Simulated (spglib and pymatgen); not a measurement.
Li$_{2}$MnF$_{6}$ in P4₂/mnm

```cif
data_F12Li4Mn2
_chemical_formula_sum 'Li4 Mn2 F12'
_space_group_name_H-M_alt 'P42/mnm'
_space_group_IT_number 136
_space_group_name_Hall '-P 4n 2n'
_cell_length_a 4.53687
_cell_length_b 4.53687
_cell_length_c 8.70344
_cell_angle_alpha 90.000
_cell_angle_beta 90.000
_cell_angle_gamma 90.000
loop_
_atom_site_label
_atom_site_type_symbol
_atom_site_symmetry_multiplicity
_atom_site_Wyckoff_symbol
_atom_site_fract_x
_atom_site_fract_y
_atom_site_fract_z
_atom_site_occupancy
Li1 Li 4 e 0.00000 0.00000 0.33762 1
Mn1 Mn 2 a 0.00000 0.00000 0.00000 1
F1 F 8 j 0.30811 0.30811 0.34687 1
F2 F 4 f 0.28293 0.28293 0.00000 1
```

### Question
How many optical modes are there at Γ, of which symmetry, and which show in IR and Raman spectra?

### Answer
Point group 4/mmm, 18 atoms in the primitive cell, 54 modes. Γ = 4A1g + 2A2g + 2B1g + 4B2g + 6Eg + A1u + 5A2u + 5B1u + B2u + 9Eu. Acoustic: A2u + Eu. IR active: 4A2u + 8Eu. Raman active: 4A1g + 2B1g + 4B2g + 6Eg. Silent: 2A2g + A1u + 5B1u + B2u. (Labels as in phonopy's character tables, standard setting.)

Coordinates from mp-754966 of the Materials Project (computed, not measured). By spglib and pymatgen, symprec 0.01 Å.
